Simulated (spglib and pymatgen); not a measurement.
# Zr6Al16Pt7: one structure

A powder of Zr6Al16Pt7 is cubic.

Simulated powder pattern, Cu Kα, λ = 1.54184 Å (kinematic, ideal powder, no thermal factors, no anomalous dispersion; the 18 strongest lines at most, above 1 %, up to 2θ = 90°):

```json
[
 {"2θ (°)": "20.18", "I/Imax (%)": "8.3"},
 {"2θ (°)": "23.71", "I/Imax (%)": "11"},
 {"2θ (°)": "24.79", "I/Imax (%)": "68"},
 {"2θ (°)": "28.70", "I/Imax (%)": "77"},
 {"2θ (°)": "31.33", "I/Imax (%)": "23"},
 {"2θ (°)": "35.34", "I/Imax (%)": "22"},
 {"2θ (°)": "37.56", "I/Imax (%)": "24"},
 {"2θ (°)": "41.03", "I/Imax (%)": "100"},
 {"2θ (°)": "43.64", "I/Imax (%)": "9.4"},
 {"2θ (°)": "48.53", "I/Imax (%)": "64"},
 {"2θ (°)": "50.84", "I/Imax (%)": "14"},
 {"2θ (°)": "59.42", "I/Imax (%)": "14"},
 {"2θ (°)": "63.43", "I/Imax (%)": "9.1"},
 {"2θ (°)": "65.38", "I/Imax (%)": "32"},
 {"2θ (°)": "67.30", "I/Imax (%)": "21"},
 {"2θ (°)": "74.75", "I/Imax (%)": "20"},
 {"2θ (°)": "76.11", "I/Imax (%)": "8.8"},
 {"2θ (°)": "80.16", "I/Imax (%)": "25"}
]
```

**Question.** Index the lines and give the lattice centring and cell parameters.

**Answer.** Centring F, a = b = c = 12.443 Å, α = β = γ = 90.00°. Lines: 20.18° (220), 23.71° (311), 24.79° (222), 28.70° (400), 31.33° (331), 35.34° (422), 37.56° (333)+(511), 41.03° (440), 43.64° (442)+(600), 48.53° (622), 50.84° (444), 59.42° (800), 63.43° (822)+(660), 65.38° (662), 67.30° (840), 74.75° (844), 76.11° (933)+(771), 80.16° (10 2 2)+(666). The structure behind the pattern has space group Fm-3m (No. 225); the lines alone need not fix it.

The structure is the DFT-relaxed one (GGA, GGA+U or r2SCAN) of Materials Project entry mp-1193272. Worked out with spglib and pymatgen to 0.01 Å.
